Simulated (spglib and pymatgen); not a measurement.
TiP₄W₃: one structure

An unreduced description of a crystal follows.

```cif
data_P4TiW3
_chemical_formula_sum 'P4 Ti1 W3'
_space_group_name_H-M_alt 'P 1'
_space_group_IT_number 1
_cell_length_a 8.54419
_cell_length_b 6.62183
_cell_length_c 9.15220
_cell_angle_alpha 68.260
_cell_angle_beta 158.998
_cell_angle_gamma 125.939
loop_
_space_group_symop_operation_xyz
  'x, y, z'
loop_
_atom_site_label
_atom_site_type_symbol
_atom_site_fract_x
_atom_site_fract_y
_atom_site_fract_z
_atom_site_occupancy
P1 P 0.15219 0.82653 0.36838 1
P2 P 0.91459 0.95953 0.50138 1
P3 P 0.53439 0.20773 0.24958 1
P4 P 0.30359 0.34173 0.38358 1
Ti1 Ti 0.36639 0.78303 0.82488 1
W1 W 0.08809 0.38373 0.92558 1
W2 W 0.34269 0.76153 0.30338 1
W3 W 0.10439 0.40123 0.44308 1
```

Determine the space group and list the independent atoms.

Monoclinic, point group m, Pearson symbol mP8; the primitive cell holds 8 atoms. Sites, in one of the equivalent choices of origin:

Space group Pm (No. 6); a = 5.7523 Å, b = 3.2802 Å, c = 6.2991 Å, α = 90.00°, β = 90.19°, γ = 90.00°

| atom | site | symmetry | x | y | z |
|---|---|---|---|---|---|
| Ti | 1b | m | 0.5092 | 0.5000 | 0.6907 |
| P | 1b | m | 0.6894 | 0.5000 | 0.0692 |
| P | 1b | m | 0.1906 | 0.5000 | 0.4340 |
| P | 1a | m | 0.3104 | 0.0000 | 0.9330 |
| P | 1a | m | 0.8140 | 0.0000 | 0.5624 |
| W | 1b | m | 0.0076 | 0.5000 | 0.8105 |
| W | 1a | m | 0.4889 | 0.0000 | 0.3117 |
| W | 1a | m | 0.9899 | 0.0000 | 0.1885 |

Structure: Materials Project mp-1216739, relaxed with DFT. Analysis: spglib and pymatgen, 0.01 Å.
